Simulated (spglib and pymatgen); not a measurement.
Simulated powder pattern, Cu Kα, λ = 1.54184 Å (kinematic, ideal powder, no thermal factors, no anomalous dispersion; the 14 strongest lines at most, above 1 %, up to 2θ = 90°):

```csv
2θ (°),I/Imax (%)
18.36,14
29.30,59
31.92,16
32.39,51
37.07,100
37.21,21
50.25,14
50.57,23
55.27,28
57.18,17
60.30,21
60.77,28
66.72,9.7
76.13,10
```

Problem. Pick the candidate that matches the pattern.
A. Ho(CuO2)2, I4₁/a, origin choice 1 (No. 88), a = b = 5.6076 Å, c = 9.5317 Å, α = β = γ = 90.00°
B. CuRhO2, R-3m, hexagonal axes (No. 166), a = b = 3.0859 Å, c = 17.0653 Å, α = β = 90.00°, γ = 120.00°
C. HoOF, R-3m, hexagonal axes (No. 166), a = b = 3.7672 Å, c = 18.7726 Å, α = β = 90.00°, γ = 120.00°
D. Ho2BiO2, I4/mmm (No. 139), a = b = 3.8398 Å, c = 13.3948 Å, α = β = γ = 90.00°

Solution. A, Ho(CuO2)2, I4₁/a, origin choice 1 (No. 88), a = b = 5.6076 Å, c = 9.5317 Å, α = β = γ = 90.00°

Other candidates: HoOF, DFT-relaxed, Materials Project mp-1072114; Ho2BiO2, DFT-relaxed, Materials Project mp-1067937; CuRhO2, DFT-relaxed, Materials Project mp-14116.

Coordinates from mp-9421 of the Materials Project (computed, not measured). By spglib and pymatgen, symprec 0.01 Å.
